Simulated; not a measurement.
Input and output of a self-consistent single point for Al3Sc (P4mm, 4 atoms in the cell) (unnamed code).

Computed with PBE, harder PAW files (source: dft) (plane waves; the unnamed code).

```xyz
4
Lattice="4.0877 0.0000 0.0000 0.0000 4.0877 0.0000 0.0000 0.0000 4.0877" Properties=species:S:1:pos:R:3 pbc="T T T"
Sc     0.0000     0.0000     0.0500
Al     0.0000     2.0438     2.0438
Al     2.0438     0.0000     2.0438
Al     2.0438     2.0438     0.0000
```

Reference input (self-consistent single point, DFT, PBE, plane waves, default PAW files): basis.ecutwfc = 420 eV; kpoints.mp_grid.grid = 8 8 8; hamiltonian.xc = pbe; hamiltonian.pseudopotentials = {kind: paw} (the program's default PAW files); scf.occupations.method = fermi_dirac; scf.occupations.width = 0.1 eV. This run's input differs from it in these lines:

Input for the unnamed code:
```diff
@@ -12,3 +12,3 @@
 basis:
-  ecutwfc: 420.0
+  ecutwfc: 495.0
 kpoints:
@@ -20,2 +20,3 @@
     kind: paw
+    source: dft
 scf:
```

Output (repeated stretches shortened):

```
SCF iter   1: F=—  HF=-9429.477214 eV  |F-HF|=—  |Δ(HF+E_count)|=         —  Δρ=3.72e-2  dr2=1.58e0  ethr=3.10e-3  ⟨swp⟩=6.2  Hψ=8913  notcnv=0
all-band conjugate gradients solve this SCF's bands
preconditioner: auto → Kerker (q_TF=auto, 2.535 Å⁻¹)
SCF iter   2: F=—  HF=-9429.191799 eV  |F-HF|=—  |Δ(HF+E_count)|=   2.85e-1  Δρ=1.93e-2  dr2=3.88e-1  ethr=3.10e-3  ⟨swp⟩=2.1  Hψ=2945  notcnv=0
   [... lines left out ...]
SCF iter   5: F=—  HF=-9429.071825 eV  |F-HF|=—  |Δ(HF+E_count)|=   8.35e-5  Δρ=3.14e-4  dr2=3.69e-5  ethr=1.78e-6  ⟨swp⟩=2.8  Hψ=3709  notcnv=0
SCF iter   6: F=—  HF=-9429.071871 eV  |F-HF|=—  |Δ(HF+E_count)|=   4.57e-5  Δρ=9.08e-5  dr2=6.09e-6  ethr=8.40e-8  ⟨swp⟩=2.9  Hψ=4025  notcnv=0
SCF iter   7: F=—  HF=-9429.071870 eV  |F-HF|=—  |Δ(HF+E_count)|=   5.44e-7  Δρ=1.84e-5  dr2=2.94e-7  ethr=1.38e-8  ⟨swp⟩=2.0  Hψ=2733  notcnv=0
SCF iter   8: F=-9429.071870 eV  HF=-9429.071870 eV  |F-HF|=7.96e-9  |Δ(HF+E_count)|=   5.45e-8  Δρ=3.04e-6  dr2=1.11e-8  ethr=2.27e-10  ⟨swp⟩=7.2  Hψ=8821  notcnv=0
SCF 1 converged in 8 iterations: F = -9429.071870 eV  dr2 = 1.11e-8
Free energy (F): -9429.071870 eV
Internal energy: -9429.027826 eV  (E = F + TS)
E sigma→0 (E₀):  -9429.049848 eV
Entropy (-TS):   -0.044045 eV (-11.011 meV/atom)
Fermi energy:    10.726981 eV
--- Forces (eV/Å), atoms counted from 1 ---
  atom   1  Sc     0.00000000     0.00000000    -0.48075580
  atom   2  Al     0.00000000     0.00000000     0.21640533
  atom   3  Al     0.00000000     0.00000000     0.21640533
  atom   4  Al     0.00000000     0.00000000     0.04796391
--- Stress (GPa, compression-positive) ---
        1.058896       0.000000      -0.000000
        0.000000       1.058896       0.000000
       -0.000000       0.000000       1.074076
  P = ⅓ Tr σ = 1.0640 GPa (10.640 kbar)
  The stress holds the Pulay correction. Without it, at fixed plane waves, as pw.x and ABINIT print it: P = -28.3915 GPa
```

The run converged in 8 iterations. Against the reference run the pressure goes from 1.32 to 1.06 GPa and the largest force moves little (0.485 to 0.481 eV/Å).

The starting cell has typed, rounded lattice constants, without a prior relaxation at this level. Its lattice was rescaled by up to half a per cent. One atom was moved a little off its site on purpose. The unnamed code's pressure includes its estimate of the finite-basis (Pulay) stress. Without the estimate this run gives -28.39 GPa. The cutoff lies below the one recommended for these files.
